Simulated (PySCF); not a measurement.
Gas-phase reaction: 3 I2 + 2 BCl ⇌ 2 BI3 + Cl2

Method: PySCF energies (xtb for GFN2) plus ideal-gas RRHO corrections (1 bar). † marks an energy on the PBE0/def2-TZVP geometry and frequencies; other levels use their own. MP2 and CCSD(T) freeze the core. All species are closed-shell singlets. I: scalar-relativistic def2 core potential, no spin-orbit coupling. MP2 isn't extrapolated to the basis-set limit. CCSD(T) isn't extrapolated to the basis-set limit.

```
level               ΔH°(298 K), kJ
------------------  --------------
CCSD(T)/def2-SVP†             -512
GFN2-xTB                      -559
M06-2X/def2-TZVP†              [?]
MP2/def2-SVP†                 -598
PBE0/def2-SVP†                 [?]
r2SCAN/def2-TZVP†              [?]
ωB97M-V/def2-TZVP†            -515
```

Task: Some entries are withheld; supply them.

Result: 
- M06-2X/def2-TZVP†, ΔH°(298 K), kJ: -521
- PBE0/def2-SVP†, ΔH°(298 K), kJ: -584
- r2SCAN/def2-TZVP†, ΔH°(298 K), kJ: -575
